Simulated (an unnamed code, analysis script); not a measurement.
# CoO: exchange couplings from spin spirals, by hand

Spin spirals of CoO were computed at several wavevectors. Derive the leading couplings by hand from a few of them, and predict one that is withheld.

Method: LDA, PAW set soft_1, in the unnamed code.

Experimental background.

“On the Elastic Anisotropy of the Entropy-Stabilized Oxide (Mg, Co, Ni, Cu, Zn)O” (2020, arxiv:2004.06613) quotes from earlier work for CoO, rock salt (literature value): ordering temperature (Neel temperature) 291 K [literature value quoted in the paper's theory part].

## Step 1: Set-up

Symmetry: Fm-3m, No. 225, cubic system. Conventional cell: a = 4.263 Å, b = 4.263 Å, c = 4.263 Å, α = 90.00°, β = 90.00°, γ = 90.00°. Co has 6 O at 2.13 Å nearest. Nearest to O lie 6 Co at 2.13 Å. Farther neighbours and most contacts between anions are not listed.

## Step 2: One of the runs

input.yaml reads:

```yaml
crystal:
  lattice:
    - [0.0, 2.1315, 2.1315]
    - [2.1315, 0.0, 2.1315]
    - [2.1315, 2.1315, 0.0]
  atoms:
    - { symbol: Co, position: [0.0, 0.0, 0.0], spin: 2.43, spin_axis: [1.0, 0.0, 0.0] }
    - { symbol: O, position: [0.5, 0.5, 0.5] }
kpoints:
  mp_grid: { grid: [16, 16, 16] }
hamiltonian:
  xc: lda
  pseudopotentials: { kind: paw, paw: { folder: soft_1 }, xc_functional: pbe }
scf:
  occupations: { method: fermi_dirac, width: 0.05 }
  max_iter: 120
  convergence: { dr2_threshold: 1.0e-08 }
  lower_state_search: "off"
basis:
  ecutwfc: 420.0
magnetization:
  noncollinear: true
  spin_spiral: { q: [0.625, 0.25, 0.625] }
checkpoint:
  read: start
```

Command:

```console
$ dft run input.yaml --threads 1 --pin off --max-ram 2560MiB --backend cpu --events-out ev --progress --plain --runs-dir out
```

Numbers of over 12 decimals in the logs are rounded to 6 here.

What it wrote:

```text
Warning: checkpoint.read: spin treatment differs: saved collinear, current noncollinear; the saved charge density seeds this run and the saved magnetisation is carried along the axis that this deck's starting moments share; the saved density holds an absolute magnetisation of 2.9e0 μB; saved orbitals and DFT+U occupations are not carried; the saved PAW projector densities are carried along that axis
[...]
E_nonlocal   = 499.059980
  E_hartree    = 1402.004562
  E_xc         = -158.678106
  E_vxc        = -204.528429  (∫ρ·V_xc dr)
  E_paw        = -1663.497248  (= ΣΔE_a)
  E_vpaw       = -605.185996  (= ΣTr[D̂ρ^β])
  E_aug_tail   = 0.000762  (compensation charges beyond the density's cutoff)
  E_ewald      = -2892.065066
  E_core_change = 0.515173  (= ΣΔE_core)
  E_smearing   = -0.033936  (= −TS)
  E_closure    = 0.000000  (closes the sum)
  Σ components = -5616.278624   (vs F -5616.278624, Δ=0.00e0)
[key lines of the parts left out:]
SCF converged after 11 iterations
Magnetization: |M| = 2.1603 μB,  M = (+2.1603, -0.0000, +0.0000) μB
Free energy (F): -5616.278624 eV
Fermi energy:    13.431109 eV
```

It took 7.6 min on 1 thread of Arm Neoverse V2, shared host; peak memory 1.4 GiB.

## Step 3: The energies

All runs are this input with another q; energies count from q = 0, for the one Co atom of the cell, with the moments at 90° to the axis. The moment in the atom's sphere stays within 11 % of 2.43 μB.

| q (reciprocal lattice) | E(q) − E(0) (meV) |
| --- | --- |
| (0.125, 0, 0.125) | -25.28 |
| (0.375, 0, 0.375) | 42.89 |
| (0.5, 0, 0.5) | 98.67 |
| (0.625, 0.25, 0.625) | 18.89 |
| (0.5, 0.25, 0.75) | 22.28 |
| (0.25, 0.25, 0.5) | -79.25 |
| (0.125, 0.125, 0.25) | ? |
| (0.25, 0.25, 0.25) | -78.98 |
| (0.5, 0.5, 0.5) | -149.13 |

Wanted: the energy at q = (0.125, 0.125, 0.25).

## Step 4: The model

With E = −Σ J_ij e_i·e_j over ordered pairs of unit vectors, a spiral of cone angle θ has e_i·e_j = cos²θ + sin²θ cos(2π q·n) for atoms a lattice vector n apart. So E(q) − E(0) = sin²θ Σ_shells J_s c_s(q), with c_s(q) = Σ_n [1 − cos(2π q·n)] over the vectors of shell s; here sin²θ = 1.

The nearest 2 shells of Co: 12 atoms at 3.01 Å and 6 atoms at 4.26 Å.

| q | c_1 | c_2 |
| --- | --- | --- |
| (0.125, 0, 0.125) | 2.343 | 2 |
| (0.375, 0, 0.375) | 13.657 | 2 |
| (0.5, 0, 0.5) | 16 | 0 |
| (0.625, 0.25, 0.625) | 15.657 | 4 |
| (0.5, 0.25, 0.75) | 16 | 4 |
| (0.25, 0.25, 0.5) | 12 | 8 |
| (0.125, 0.125, 0.25) | 4.343 | 4 |
| (0.25, 0.25, 0.25) | 6 | 6 |
| (0.5, 0.5, 0.5) | 12 | 12 |

## Step 5: Solving for the couplings

2 wavevectors fix 2 couplings:

- 16 J_1 + 4 J_2 = 22.28 meV, at q = (0.5, 0.25, 0.75)
- 12 J_1 + 12 J_2 = -149.13 meV, at q = (0.5, 0.5, 0.5)

The solution is J_1 = 6.00 meV and J_2 = -18.4 meV. The other points test it:

| q | from the model (meV) | computed (meV) |
| --- | --- | --- |
| (0.125, 0, 0.125) | -22.80 | -25.28 |
| (0.375, 0, 0.375) | 45.08 | 42.89 |
| (0.5, 0, 0.5) | 95.99 | 98.67 |
| (0.625, 0.25, 0.625) | 20.22 | 18.89 |
| (0.25, 0.25, 0.5) | -75.42 | -79.25 |
| (0.25, 0.25, 0.25) | -74.56 | -78.98 |

At the withheld point, 4.343 × (6.00) + 4 × (-18.4) = -47.7 meV.

## Step 6: An ordering temperature

In mean field, classical unit spins order at k_BT = (2/3) J(q*), where J(q) = J(0) − Σ J_s c_s(q) and q* makes it largest. Here J(0) = 12 × (6.00) + 6 × (-18.4) = -38.6 meV. On a grid of twelfths the sum Σ J_s c_s is lowest, -149 meV, at q* = (0, 0, 0.5) (or a point equivalent to it), so J(q*) = 110.6 meV. T = 2 × 110.6 / (3 × 0.08617) = 855 K.

## Step 7: Outcome

| Property | Result |
| --- | --- |
| predicted at the withheld point | -47.7 meV |
| computed there | -51.0 meV |
| J_1 | 6.00 meV |
| J_2 | -18.4 meV |
| mean-field temperature by hand | 855 K |

In words: The model predicts -47.7 meV at the withheld point, and the run gave -51.0 meV, a miss of 1.4 % of the energy range. The points that fix the couplings were chosen among well-conditioned sets, weighing the miss at the visible test points against simple coefficients; there 2 shells miss by up to 4.4 meV, 1.8 % of the range. A least-squares fit of 6 shells to the points with a result, r.m.s. miss 0.53 meV, gives J_1 = 6.28 and J_2 = -18.6 meV and 836 K. Mean field leaves out fluctuations and runs high. No spin–orbit coupling is included. Without a U, semilocal functionals delocalise the d or f electrons of such compounds, which shrinks moments, overestimates superexchange, narrows or closes the gap and can change the order. Energies are free energies at a smearing of 0.05 eV, and with partly filled levels differences shift, at times strongly, as the smearing goes to zero. In doubt: the program's search for lower states was switched off, so a lower magnetic state than those reached may exist.

Calculation against experiment:

```
                quantity  measured  mean field, by hand
ordering temperature (K)       291       855 (+193.9 %)
```

Measured values from arxiv:2004.06613 (2020).

Verdict: The ordering temperature is off by +193.9 %: a clear miss. Mean-field temperatures run high for given couplings and spin length. No cell relaxation is part of this session.

[Logs and program files are shortened in this print: banners, set-up blocks, solver, clock and traceback lines can be left out without a mark of their own.]

[Logs are printed without paths, hosts, clocks, repeated set-up lines and the standing remarks that a program may print on its own settings, such as how far it seeks lower states.]

[Hosts, paths, dates, database ids (printed as entryN), source tags and the programs' standing remarks are cut or masked in the printed files.]
